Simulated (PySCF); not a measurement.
Excitations are Tamm–Dancoff values on a coarser integration grid. The basis has no diffuse functions, so Rydberg states are missing or too high.

Cartesian coordinates (Å):
SMILES: C(=C/[SiH3])(/C=C)c1ccccc1
```xyz
23

C      1.3542    -2.0029     1.0670
C      1.7052    -0.7851     0.6242
C      0.8221     0.1975    -0.0226
C      1.3309     1.2878    -0.6547
Si     3.1403     1.7414    -0.8422
C     -0.6521    -0.0280     0.0091
C     -1.3259    -0.2508     1.2230
C     -2.7116    -0.4149     1.2491
C     -3.4483    -0.3714     0.0617
C     -2.7893    -0.1570    -1.1516
C     -1.4039     0.0156    -1.1767
H      2.0956    -2.6695     1.5140
H      0.3300    -2.3743     0.9883
H      2.7552    -0.4869     0.7206
H      0.6056     1.9779    -1.1015
H      3.2301     3.0207    -1.6029
H      3.8057     1.9309     0.4829
H      3.9098     0.6942    -1.5797
H     -0.7566    -0.2780     2.1541
H     -3.2200    -0.5743     2.2032
H     -4.5325    -0.5054     0.0825
H     -3.3561    -0.1280    -2.0854
H     -0.8883     0.1731    -2.1265
```
Charge 0, spin multiplicity 1.

Question: Give the S1–T1 gap (TDA), dipole moment and T1 excitation (TDA) at the level PBE-D3(BJ)/def2-TZVP // B3LYP-D3(BJ)/def2-SVP (PySCF 2.14.0).

Answer: 
```json
{
 "S1–T1 gap (TDA)": "1.22 eV",
 "dipole_moment": "1.29 D",
 "T1 excitation (TDA)": "2.83 eV"
}
```
